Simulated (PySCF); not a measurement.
Gas-phase reaction: Si(CH₃)₄ + 2 H₂CSiH₂ = 3 H₃SiCCH + 4 H₂

Energies from PySCF, thermal terms from the rigid-rotor harmonic-oscillator model, ideal gas at 1 bar. † marks an energy on the PBE0/def2-TZVP geometry and frequencies; other levels use their own. MP2 freezes the core. 6-31G* has spherical d functions here. All species are closed-shell singlets. H₂CSiH₂: computed as isolated molecules; such fragments, hydroxides, amides, oligomers or adducts are transient or little studied in the gas. MP2 isn't extrapolated to the basis-set limit.

ωB97M-V/def2-TZVP† gives ΔH°(298 K) = 563 kJ.

Question: What do HF/6-31G*, MP2/def2-TZVPP†, HF/def2-TZVP† give?

Answer: HF/6-31G*: 487 kJ; MP2/def2-TZVPP†: 522 kJ; HF/def2-TZVP†: 445 kJ. For scale, ΔH°(298 K) is 563 kJ at this level, 578 kJ at ωB97X-V/def2-TZVP†, and runs from 445 to 743 kJ over the 18 levels computed.
